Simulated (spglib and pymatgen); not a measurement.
Space group R-3m, hexagonal axes (No. 166); a = b = 4.499 Å, c = 36.272 Å, α = β = 90.00°, γ = 120.00°

```csv
atom,site,symmetry,x,y,z
K,3b,-3m,0.0000,0.0000,0.5000
Cd,6c,3m,0.0000,0.0000,0.0891
Cd,6c,3m,0.0000,0.0000,0.3014
As,6c,3m,0.0000,0.0000,0.2280
As,3a,-3m,0.0000,0.0000,0.0000
```

### Question
List the strongest reflections for Fe Kα radiation (λ = 1.93735 Å).

### Answer
Simulated powder pattern, Fe Kα, λ = 1.93735 Å (kinematic, ideal powder, no thermal factors, no anomalous dispersion; the 30 strongest lines at most, above 1 %, up to 2θ = 90°):

| 2θ (°) | I/Imax (%) | hkl |
|---|---|---|
| 9.19 | 67 | (0003) |
| 18.44 | 13 | (0006) |
| 27.81 | 13 | (0009) |
| 28.96 | 27 | (1 0 -1 1) |
| 29.46 | 10 | (0 1 -1 2) |
| 31.40 | 21 | (1 0 -1 4) |
| 32.78 | 61 | (0 1 -1 5) |
| 36.24 | 3.0 | (1 0 -1 7) |
| 37.38 | 3.1 | (0 0 0 12) |
| 42.80 | 76 | (1 0 -1 10) |
| 47.23 | 15 | (0 0 0 15) |
| 50.56 | 51 | (1 0 -1 13) |
| 51.01 | 100 | (1 1 -2 0) |
| 51.95 | 6.9 | (1 1 -2 3) |
| 53.36 | 7.8 | (0 1 -1 14) |
| 54.70 | 5.1 | (1 1 -2 6) |
| 59.09 | 10 | (1 1 -2 9) |
| 59.72 | 3.9 | (0 2 -2 1) |
| 61.13 | 3.2 | (0 2 -2 4) |
| 61.97 | 9.9 | (2 0 -2 5) |
| 64.93 | 3.7 | (1 1 -2 12) |
| 68.72 | 19 | (0 2 -2 10) |
| 72.05 | 27 | (1 1 -2 15) |
| 72.19 | 3.9 | (0 1 -1 20) |
| 74.66 | 17 | (0 2 -2 13) |
| 79.28 | 6.1 | (1 0 -1 22) |
| 82.34 | 3.3 | (2 1 -3 1) |
| 83.00 | 11 | (0 1 -1 23) |
| 83.57 | 2.7 | (2 1 -3 4) |
| 84.31 | 8.4 | (1 2 -3 5) |

Coordinates from mp-1080452 of the Materials Project (computed, not measured). (spglib and pymatgen; tolerance 0.01 Å.)
